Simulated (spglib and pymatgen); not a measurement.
A powder of GdAlCu₄ is hexagonal.

Simulated powder pattern, Cu Kα, λ = 1.54184 Å (kinematic, ideal powder, no thermal factors, no anomalous dispersion; the 18 strongest lines at most, above 1 %, up to 2θ = 90°):

```tsv
2θ (°)	I/Imax (%)
19.94	8.5
29.96	77
34.89	27
40.51	53
41.71	100
45.15	27
46.64	7.6
58.30	12
59.55	22
62.25	28
62.57	4.8
67.23	23
73.69	17
73.92	5.6
80.45	4.8
80.96	13
81.53	8.7
87.64	5.4
```

### Question
Index the lines and give the lattice centring and cell parameters.

### Answer
Centring P, a = b = 5.1427 Å, c = 4.0167 Å, α = β = 90.00°, γ = 120.00°. Lines: 19.94° (1 0 -1 0), 29.96° (1 0 -1 1), 34.89° (1 1 -2 0), 40.51° (2 0 -2 0), 41.71° (1 1 -2 1), 45.15° (0002), 46.64° (2 0 -2 1), 58.30° (1 1 -2 2), 59.55° (2 1 -3 1), 62.25° (2 0 -2 2), 62.57° (3 0 -3 0), 67.23° (3 0 -3 1), 73.69° (2 2 -4 0), 73.92° (1 0 -1 3), 80.45° (3 0 -3 2), 80.96° (1 1 -2 3), 81.53° (3 1 -4 1), 87.64° (4 0 -4 0). The structure behind the pattern has space group P-6m2 (No. 187); the lines alone need not fix it.

Coordinates from mp-1224679 of the Materials Project (computed, not measured). By spglib and pymatgen, symprec 0.01 Å.
